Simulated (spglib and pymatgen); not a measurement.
Space group C2/m (No. 12); a = 10.294 Å, b = 19.406 Å, c = 8.144 Å, α = 90.00°, β = 108.44°, γ = 90.00°

| atom | site | symmetry | x | y | z |
|---|---|---|---|---|---|
| Rb | 4h | 2 | 0.5000 | 0.1651 | 0.5000 |
| Rb | 8j | 1 | 0.1925 | 0.3265 | 0.1099 |
| Rb | 4i | m | 0.2131 | 0.0000 | 0.6451 |
| Hf | 2a | 2/m | 0.0000 | 0.0000 | 0.0000 |
| Mo | 4i | m | 0.3830 | 0.0000 | 0.2050 |
| Mo | 8j | 1 | 0.1033 | 0.1552 | 0.2851 |
| O | 8j | 1 | 0.4899 | 0.2731 | 0.2271 |
| O | 8j | 1 | 0.2394 | 0.1728 | 0.2024 |
| O | 8j | 1 | 0.1729 | 0.1453 | 0.5144 |
| O | 8j | 1 | 0.0134 | 0.0743 | 0.1880 |
| O | 8j | 1 | 0.4805 | 0.0744 | 0.1896 |
| O | 4i | m | 0.3498 | 0.0000 | 0.4050 |
| O | 4i | m | 0.2110 | 0.0000 | 0.0319 |

Primitive lattice vectors (Å):
```
 5.1471  -9.7028   0.0000
 5.1471   9.7028   0.0000
-2.5757   0.0000   7.7263
```

Question: Compute the reciprocal basis b1, b2, b3 (a_i·b_j = 2π δ_ij).

Answer: rows in 1/Å:
```
 0.6104  -0.3238   0.2035
 0.6104   0.3238   0.2035
 0.0000   0.0000   0.8132
```

Zone volume 0.3214 Å⁻³.

Question: Reduce the Γ-centred 3×3×3 Monkhorst–Pack mesh by symmetry and time reversal: how many points are left?

Answer: 10 of 27.

Structure: Materials Project mp-1209493, relaxed with DFT. By spglib and pymatgen, symprec 0.01 Å.
